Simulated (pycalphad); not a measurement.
Computed with pycalphad from the COST 507 light-alloy database (1999), at 1 atm. No gas phase is included, though pure Zn would boil below 1177 °C. The database dates from 1999; later assessments differ in places, in temperatures and in the compounds included. Kinetics are ignored, which matters at the lower temperatures.

Q: How does the equilibrium phase assembly of Cu-14.9Zn (at.%) change on cooling from 1177 °C to 77 °C?

A: 
```
T (°C)  phases above  phases below
------  ------------  ------------
1024.3        liquid  fcc + liquid
1006.0  fcc + liquid           fcc
```
Changes were sought between steps of 20 K, so a narrower field can be missed.
